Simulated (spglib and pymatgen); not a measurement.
**NdB$_{2}$Rh$_{2}$C in I4/mmm**

Space group I4/mmm (No. 139); a = b = 3.849 Å, c = 10.267 Å, α = β = γ = 90.00°

| atom | site | symmetry | x | y | z |
|---|---|---|---|---|---|
| Nd | 2a | 4/mmm | 0.0000 | 0.0000 | 0.0000 |
| B | 4e | 4mm | 0.0000 | 0.0000 | 0.3538 |
| Rh | 4d | -4m2 | 0.0000 | 0.5000 | 0.2500 |
| C | 2b | 4/mmm | 0.0000 | 0.0000 | 0.5000 |

Q: What layers does a cut along (101) meet, and what is the surface unit cell?

A: Surface mesh 3.849 Å × 5.810 Å, angle 109.3°, area 21.10 Å². The stacking repeats (up to a lateral shift) every 3.604 Å. Layers (atoms within 0.1 Å grouped), per mesh:

```csv
layer,height (Å),atoms,gap to next (Å)
1,0.00,Rh,0.37
2,0.37,B,0.53
3,0.90,C,0.53
4,1.43,B,0.37
5,1.80,Rh,0.90
6,2.70,Nd,0.90
```

Structure: Materials Project mp-569294, relaxed with DFT. Worked out with spglib and pymatgen to 0.01 Å.
